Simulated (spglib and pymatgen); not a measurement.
## Ba₂Ge(TeSe)₂ in P2₁/m

```cif
data_Ba4Ge2Se4Te4
_chemical_formula_sum 'Ba4 Ge2 Te4 Se4'
_space_group_name_H-M_alt 'P21/m'
_space_group_IT_number 11
_space_group_name_Hall '-P 2yb'
_cell_length_a 7.56382
_cell_length_b 7.28760
_cell_length_c 9.49393
_cell_angle_alpha 90.000
_cell_angle_beta 108.455
_cell_angle_gamma 90.000
loop_
_atom_site_label
_atom_site_type_symbol
_atom_site_symmetry_multiplicity
_atom_site_Wyckoff_symbol
_atom_site_fract_x
_atom_site_fract_y
_atom_site_fract_z
_atom_site_occupancy
Ba1 Ba 2 e 0.23794 0.75000 0.05974 1
Ba2 Ba 2 e 0.78628 0.25000 0.44885 1
Ge1 Ge 2 e 0.21134 0.25000 0.29702 1
Te1 Te 2 e 0.40172 0.25000 0.11134 1
Te2 Te 2 e 0.37910 0.25000 0.58226 1
Se1 Se 4 f 0.00250 0.50480 0.24015 1
```

Problem. Do the factor-group analysis of the Γ-point phonons.

Solution. Point group 2/m, 14 atoms in the primitive cell, 42 modes. Γ = 13Ag + 8Bg + 8Au + 13Bu. Acoustic: Au + 2Bu. IR active: 7Au + 11Bu. Raman active: 13Ag + 8Bg. Silent: none. (Labels as in phonopy's character tables, standard setting.)

Structure: Materials Project mp-570803, relaxed with DFT. By spglib and pymatgen, symprec 0.01 Å.
